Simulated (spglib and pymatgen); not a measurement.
Space group P4/nmm, origin choice 1 (No. 129); a = 5.6035 Å, b = 5.6035 Å, c = 8.0198 Å, α = 90.00°, β = 90.00°, γ = 90.00°

| atom | site | symmetry | x | y | z |
|---|---|---|---|---|---|
| Na | 2b | -4m2 | 0.5000 | 0.5000 | 0.5000 |
| La | 2a | -4m2 | 0.0000 | 0.0000 | 0.0000 |
| Mg | 2c | 4mm | 0.0000 | 0.5000 | 0.2552 |
| W | 2c | 4mm | 0.5000 | 0.0000 | 0.2569 |
| O | 8j | ..m | 0.2566 | 0.2434 | 0.2296 |
| O | 2c | 4mm | 0.5000 | 0.0000 | 0.0035 |
| O | 2c | 4mm | 0.5000 | 0.0000 | 0.4901 |

Problem. List the spots of the zero-order Laue zone for the beam along [1 -1 0].

Solution. one of each Friedel pair, out to 0.56 1/Å (kinematic intensities, thin crystal, no double diffraction; above 0.5 % of the strongest):

| hkl | g (1/Å) | d (Å) | I (%) |
|---|---|---|---|
| 001 | 0.125 | 8.020 | 28 |
| 002 | 0.249 | 4.010 | 1.5 |
| 110 | 0.252 | 3.962 | 1.9 |
| 111 | 0.282 | 3.552 | 13 |
| 1 1 -1 | 0.282 | 3.552 | 13 |
| 112 | 0.355 | 2.818 | 58 |
| 1 1 -2 | 0.355 | 2.818 | 58 |
| 003 | 0.374 | 2.673 | 4.9 |
| 113 | 0.451 | 2.216 | 3.3 |
| 1 1 -3 | 0.451 | 2.216 | 3.3 |
| 004 | 0.499 | 2.005 | 95 |
| 220 | 0.505 | 1.981 | 100 |
| 221 | 0.520 | 1.923 | 4.5 |
| 2 2 -1 | 0.520 | 1.923 | 4.5 |
| 114 | 0.559 | 1.789 | 1.2 |
| 1 1 -4 | 0.559 | 1.789 | 1.2 |

Structure: Materials Project mp-556619, relaxed with DFT. (spglib and pymatgen; tolerance 0.01 Å.)
